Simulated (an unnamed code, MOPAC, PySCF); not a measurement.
Constitutional and geometric isomers with formula C3H4O. Gas-phase values, no solvent. One relaxed conformer stands for each flexible species; it need not be the lowest. Strings in code marks are SMILES.

Quantity: electronic energy of isomers of C3H4O relative to `C=CC=O` (C–C–C–O torsion 180°), in kcal/mol. The restricted reference of `C=CC=O` is unstable towards unrestricted orbitals. Semi-empirical values (MOPAC) are differences of heats of formation.

Level 1: BP86/6-31G* // PBE-D3(BJ)/def2-TZVP (PySCF)
Level 2: HF/3-21G // PBE-D3(BJ)/def2-TZVP (PySCF)
Level 3: HF/cc-pVTZ // PBE-D3(BJ)/def2-TZVP (unnamed code)
Level 4: AM1 // PBE-D3(BJ)/def2-TZVP (MOPAC)

| species | level 2 | level 3 | level 4 |
|---|---|---|---|
| `C1[C@@H]2O[C@H]12` | 78.4 | 68.0 | 84.0 |
| `OC1C=C1` (H–O–C–C torsion 114°) | 57.6 | 48.3 | 48.1 |
| `C#CCO` | 25.2 | 30.6 | 16.9 |

What does level 1 give for each, and how far do the other levels lie from it on average?


- `C1[C@@H]2O[C@H]12`: 53.5
- `OC1C=C1` (H–O–C–C torsion 114°): 47.1
- `C#CCO`: 38.3
Mean absolute difference from level 1, which has limits of its own, over these rows (drawn at random from the members that have all these levels): level 2 16.2 kcal/mol, level 3 7.82 kcal/mol, level 4 17.6 kcal/mol.
